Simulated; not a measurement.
**A failed many-body run on RuIBr (1T monolayer (Janus))**

Aim: the G0W0 gap of RuIBr (1T monolayer (Janus)). The first input has a fault.

Program: an electronic-structure code. Level of theory: G0W0 on PBE, plane waves, PAW. Results are calculated unless marked as measured.

## 1. Set-up

The cell holds 3 atoms: 1 Ru, 1 Br and 1 I. Its edges and angles: a = 3.905 Å, b = 3.905 Å, c = 28.700 Å, α = 90.0°, β = 90.0°, γ = 120.0°. Vacuum lies along c.

The structure was relaxed with PBE. The runs that relaxed it are not among those shown. Spin-orbit coupling is left out unless a step names it. The default PAW set here is soft_2. Its files were made with PBE. The Coulomb interaction is cut off across the vacuum.

## 2. First try

input.yaml reads:

```yaml
crystal:
  lattice:
    - [3.9048318682, 0.0, 0.0]
    - [-1.9524159341, 3.3816835953, 0.0]
    - [0.0, 0.0, 28.7]
  atoms:
    - { symbol: Ru, position: [0.0, 0.0, 0.4991747344] }
    - { symbol: Br, position: [0.3333333333, 0.6666666667, 0.547480583] }
    - { symbol: I, position: [0.6666666667, 0.3333333333, 0.452519417] }
  periodic: [true, true, false]
kpoints:
  mp_grid: { grid: [3, 3, 1] }
hamiltonian:
  xc: pbe
scf:
  occupations: { method: fixed }
gw:
  n_empty_bands: 4
  ecut_chi: 60
  qp_bands: [v1, c9]
  qp_kpoints: band_edges
  screening: { model: contour_deformation }
```

Run with:

```console
dft run input.yaml --threads 8 --pin off --max-ram 13824MiB --backend cpu --events-out ev --progress --plain --runs-dir out
```

Numbers of over 12 decimals in the logs are rounded to 6 here.

The log of the run:

```text
Error: invalid value for `gw.qp_bands`: [v1, c9] must end among the 24 bands that are solved (gw.n_empty_bands), of which c4 is the highest
```

Elapsed: 0.06 s, on 8 threads of Arm Neoverse V1, shared host; peak memory 0.097 GiB.

Q: What is the fault?

The run ended with an error.

The program's message: “Error: invalid value for `gw.qp_bands`: [v1, c9] must end among the 24 bands that are solved (gw.n_empty_bands), of which c4 is the highest”

The fault: window above the summed bands. Levels can be corrected only among the bands that are solved.

## 3. A better input

G0W0 replaces the xc potential by the self-energy, built once from these orbitals. Only a window of levels is corrected, while the sums run over the empty bands that the input names.

input.yaml: that of step 2 with these lines changed.

```diff
@@ -17,5 +17,5 @@
 gw:
-  n_empty_bands: 4
-  ecut_chi: 60
-  qp_bands: [v1, c9]
+  n_empty_bands: 234
+  ecut_chi: 42.0
+  qp_bands: [v2, c2]
   qp_kpoints: band_edges
```

The log of the run:

```text
[...]
Crystal: 3 atoms, lattice volume = 378.981 Å³
Basis set: ecut = 420 eV, 7487 PW (Γ)
Bands: 24, of which v1, the nominal top of the filled ones, is band 20 counted from 1 (19 counted from 0)
Symmetry: 6 space group operations
[...]
k-points: 3 of 9 (time reversal used)
[...]
SCF iter   1: F=—  HF=-16174.870884 eV  |F-HF|=—  |Δ(HF+E_count)|=         —  Δρ=1.98e-3  dr2=8.55e-3  ethr=1.77e-3  ⟨swp⟩=7.7  Hψ=443  notcnv=0  defer=6
[...]
SCF iter   8: F=-16174.871839 eV  HF=-16174.871839 eV  |F-HF|=2.12e-8  |Δ(HF+E_count)|=   1.35e-6  Δρ=3.32e-6  dr2=5.03e-8  ethr=2.50e-10  ⟨swp⟩=17.7  Hψ=407  notcnv=0
SCF 1 converged in 8 iterations: F = -16174.871839 eV  dr2 = 5.03e-8
[...]
NSCF: frozen V_eff on 3 k-points
G₀W₀ screening: q 1/3
[... further progress lines ...]
[...]
SCF converged after 8 iterations
Free energy (F): -16174.871839 eV
[...]
0    19     -5.8018   -25.5568     3.9284   -21.8258  0.6081    -5.6089    -5.6044  root
     0    20     -4.9163   -24.8920     3.7508   -21.2565  0.6597    -4.8018    -4.8009  root
     0    21     -2.6193   -16.8756    -3.6420   -21.5159  0.6688    -1.4783    -1.6210  root ?
     0    22     -2.6193   -16.8756    -3.6420   -21.5159  0.6688    -1.4783    -1.6210  root ?
     1    19     -5.1129   -26.7123     4.1788   -22.7064  0.6492    -4.9420    -4.9400  root
     1    20     -4.8418   -26.5885     4.0381   -22.7200  0.6593    -4.6739    -4.6722  root
     1    21     -3.3438   -16.2762    -3.8103   -21.1415  0.6874    -2.1656    -2.2889  root ?
     1    22     -2.9216   -16.4459    -3.9779   -21.4715  0.6742    -1.7328    -1.8741  root ?
     2    19     -4.9411   -26.3712     3.9355   -22.5971  0.6593    -4.7813    -4.7797  root
     2    20     -4.8989   -26.4497     4.1222   -22.4699  0.6600    -4.7578    -4.7565  root
     2    21     -3.4753   -16.1624    -3.8301   -21.0574  0.6873    -2.2902    -2.4104  root ?
     2    22     -3.1635   -16.3463    -4.3357   -21.7707  0.6772    -1.9232    -2.0748  root ?
[key lines of the parts left out:]
Fermi energy:    -4.841818 eV
```

The job ended after 15 s (8 threads; peak memory 1.8 GiB).

This step gave:

- bands summed: 254
- plane waves in the screening matrix: 223
- q-points in the mesh: 9
- G0W0 gap on the mesh: 2.262 eV
- k of the valence top: 0, 0.3333, 0
- k of the conduction bottom: 0.3333, 0.3333, 0
- starting gap on the mesh: 1.367 eV
- Z at the valence top: 0.6593
- Z at the conduction bottom: 0.6873
- least direct G0W0 gap on the computed points: 2.346 eV

The gap on the mesh goes from 1.37 eV to 2.26 eV, a correction of +0.90 eV. The program marks an edge row as in doubt. Between the two edge states, bare exchange in place of the xc potential would open the gap by 8.76 eV, and correlation takes back 7.87 eV.

## 4. What came out

```yaml
first_try: refused after 0.06 s
better_run: G0W0 gap on the mesh 2.26 eV (3×3×1 mesh, 234 empty bands, screening to 42 eV)
```

What this shows: The second run differs in: empty bands, screening cutoff (eV) and levels asked. Bands and cutoff are finite, so the gap is not at the basis limit. The miss can reach some tenths of an eV and take either sign; the mesh is an error of its own. Mesh or cutoff lie under what a gap needs, so these runs test behaviour and cost; their gaps are not to be quoted. The mesh in the plane is coarse for a sheet; gap and any exciton binding can still move on denser ones. The runs have no spin polarisation. For a closed low-spin shell that is the natural state; where a d or f shell is open it is a constraint, and the gap is then not the crystal's own. With d states at the gap, one-shot GW leans hard on its start. The many-body steps are scalar-relativistic: spin-orbit coupling is not in them. The program marks a band-edge row as in doubt, so the gap is less sure than its digits.

[Paths, hosts, dates, memory and timing lines, banners, echoed tables and standing remarks are left out of the program output.]

[Logs are printed without paths, hosts, clocks, repeated set-up lines and the standing remarks that a program may print on its own settings, such as how far it seeks lower states.]

[Runs of the session that timed out or met a known fault of the program may be left out.]

[Cells called generated may have been cut or substituted from an entry of the Crystallography Open Database or the Materials Project.]

[Hosts, paths, dates, database ids (printed as entryN), source tags and the programs' standing remarks are cut or masked in the printed files.]
